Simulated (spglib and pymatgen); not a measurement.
EuClF in P4/nmm

Space group P4/nmm, origin choice 1 (No. 129); a = 4.0837 Å, b = 4.0837 Å, c = 6.9785 Å, α = 90.00°, β = 90.00°, γ = 90.00°

```json
[
 {"atom": "Eu", "site": "2c", "symmetry": "4mm", "x": "0.5000", "y": "0.0000", "z": "0.2060"},
 {"atom": "Cl", "site": "2c", "symmetry": "4mm", "x": "0.0000", "y": "0.5000", "z": "0.3550"},
 {"atom": "F", "site": "2a", "symmetry": "-4m2", "x": "0.0000", "y": "0.0000", "z": "0.0000"}
]
```

In the conventional cell, repeated periodically, the F atom at (0.0000, 0.0000, 0.0000) of the first cell is removed; no atom relaxes.

Task: Which space group has the crystal after this change?

Result: Tetragonal, point group -42m (order 8, from 16), Pearson symbol tP5. Sites in one of the equivalent settings:

Space group P-4m2 (No. 115); a = 4.0837 Å, b = 4.0837 Å, c = 6.9785 Å, α = 90.00°, β = 90.00°, γ = 90.00°

```tsv
atom	site	symmetry	x	y	z
Eu	2g	2mm.	0.5000	0.0000	0.2060
Cl	2g	2mm.	0.0000	0.5000	0.3550
F	1b	-4m2	0.5000	0.5000	0.0000
```

Coordinates from mp-556382 of the Materials Project (computed, not measured). Analysis: spglib and pymatgen, 0.01 Å.
